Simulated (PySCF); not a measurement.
C4H8Si, SMILES C=C[SiH2]C=C. Atoms are numbered in the order given.

```xyz
13

Si     0.0000     0.0000     0.6639
C     -1.4740     0.4662    -0.3945
C     -2.6437    -0.1825    -0.3446
C      1.4740    -0.4662    -0.3945
C      2.6437     0.1825    -0.3446
H     -0.4190    -1.1453     1.5284
H      0.4190     1.1453     1.5284
H     -1.3775     1.3037    -1.0996
H     -3.4953     0.0972    -0.9771
H     -2.8046    -1.0280     0.3360
H      1.3775    -1.3037    -1.0996
H      3.4953    -0.0972    -0.9771
H      2.8046     1.0280     0.3360
```

Geometry: ωB97X-D3(BJ)/def2-SVP. The values are those of a single conformer.

The numbers are results of TDA-PBE/def2-SVPD (PySCF 2.14.0), not measurements.

Vertical excitations.  State labels are in the subgroup C2.

| state | symmetry | energy (eV) | λ (nm) | f | main pairs |
|---|---|---|---|---|---|
| S1 | B | 5.35 | 232 | 0.044 | HOMO→LUMO 61 %, HOMO−1→LUMO+1 38 % |
| S2 | A | 5.40 | 230 | 0.000 | HOMO−1→LUMO 60 %, HOMO→LUMO+1 38 % |
| S3 | B | 5.97 | 208 | 0.042 | HOMO−2→LUMO 90 % |
| S4 | A | 6.12 | 203 | 0.003 | HOMO−3→LUMO 57 %, HOMO→LUMO+1 19 %, HOMO−2→LUMO+1 15 % |
| S5 | B | 6.49 | 191 | 0.082 | HOMO−4→LUMO 86 % |
| S6 | A | 6.54 | 190 | 0.006 | HOMO−2→LUMO+1 73 %, HOMO−3→LUMO 23 % |
| S7 | B | 6.74 | 184 | 0.218 | HOMO−3→LUMO+1 65 %, HOMO−1→LUMO+1 16 % |
| S8 | A | 6.92 | 179 | 0.020 | HOMO−4→LUMO+1 59 %, HOMO→LUMO+3 20 % |
| S9 | B | 6.99 | 177 | 0.028 | HOMO→LUMO+2 99 % |
| S10 | A | 7.07 | 175 | 0.001 | HOMO→LUMO+3 77 %, HOMO−4→LUMO+1 21 % |
| T1 | B | 4.25 | 292 | 0 | HOMO→LUMO 76 %, HOMO−1→LUMO+1 18 % |
| T2 | A | 4.31 | 288 | 0 | HOMO−1→LUMO 62 %, HOMO→LUMO+1 32 % |
| T3 | A | 5.24 | 237 | 0 | HOMO→LUMO+1 62 %, HOMO−1→LUMO 35 % |
| T4 | B | 5.34 | 232 | 0 | HOMO−1→LUMO+1 55 %, HOMO−2→LUMO 24 %, HOMO→LUMO 20 % |
Triplets are in the Tamm–Dancoff approximation.
